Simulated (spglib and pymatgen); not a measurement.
Total pair distribution g(r) of the ideal crystal, all pairs weighted alike, broadened by a Gaussian of σ = 0.08 Å:

| r (Å) | g(r) |
|---|---|
| 1.8 | 0.00 |
| 1.9 | 0.07 |
| 2.0 | 0.89 |
| 2.1 | 2.95 |
| 2.2 | 3.90 |
| 2.3 | 3.32 |
| 2.4 | 1.37 |
| 2.5 | 0.81 |
| 2.6 | 1.53 |
| 2.7 | 1.08 |
| 2.8 | 0.65 |
| 2.9 | 0.23 |
| 3.0 | 0.03 |
| 3.1 | 0.05 |
| 3.2 | 0.10 |
| 3.3 | 0.04 |
| 3.4 | 0.05 |
| 3.5 | 0.68 |
| 3.6 | 2.55 |
| 3.7 | 3.10 |
| 3.8 | 1.32 |
| 3.9 | 0.37 |
| 4.0 | 0.71 |
| 4.1 | 1.11 |
| 4.2 | 1.51 |
| 4.3 | 1.26 |
| 4.4 | 1.07 |
| 4.5 | 0.88 |
| 4.6 | 0.77 |
| 4.7 | 1.06 |
| 4.8 | 1.07 |
| 4.9 | 0.93 |
| 5.0 | 0.65 |
| 5.1 | 0.33 |
| 5.2 | 0.34 |
| 5.3 | 0.62 |
| 5.4 | 0.95 |
| 5.5 | 1.66 |
| 5.6 | 2.66 |
| 5.7 | 1.47 |
| 5.8 | 0.65 |
| 5.9 | 0.91 |
| 6.0 | 0.80 |

Task: Which structure gives this pair distribution?
A) Be3Nb, R-3m, hexagonal axes (No. 166), a = b = 4.5715 Å, c = 21.0756 Å, α = β = 90.00°, γ = 120.00°
B) Be12Nb, I4/mmm (No. 139), a = b = 7.3397 Å, c = 4.2006 Å, α = β = γ = 90.00°
C) Be2Nb, Fd-3m, origin choice 1 (No. 227), a = b = c = 6.5488 Å, α = β = γ = 90.00°
D) Be2Nb3, P4/mbm (No. 127), a = b = 6.5316 Å, c = 3.3739 Å, α = β = γ = 90.00°

Result: B, Be12Nb, I4/mmm (No. 139), a = b = 7.3397 Å, c = 4.2006 Å, α = β = γ = 90.00°

Other candidates: Be2Nb3, DFT-relaxed, Materials Project mp-11272; Be2Nb, DFT-relaxed, Materials Project mp-2028; Be3Nb, DFT-relaxed, Materials Project mp-11273.

The structure is the DFT-relaxed one (GGA, GGA+U or r2SCAN) of Materials Project entry mp-568912. By spglib and pymatgen, symprec 0.01 Å.
